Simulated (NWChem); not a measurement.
|  | SMILES | formula | geometry optimised at |
|---|---|---|---|
| A | O[Si](O)(F)[SiH3] | Si2H5O2F | PBE0/def2-SVP |
| B | OC[Si@H](O)F | CH5FO2Si | PBE0/def2-SVP |
| C | O[SiH2][Si@@H](O)F | Si2H5O2F | PBE0/def2-SVP |
| D | O[SiH2]O[SiH2]F | Si2H5O2F | PBE0/def2-SVP |

Problem. Rank by solvation free energy in water, lowest first, as NWChem gives it at PBE0/def2-SVP with SMD on gas-phase geometries. Flexible species stand in one conformer each, which need not be the lowest.

Solution. B (-8.3 kcal/mol), C (-7.3 kcal/mol), A (-6.5 kcal/mol), D (-2.0 kcal/mol)
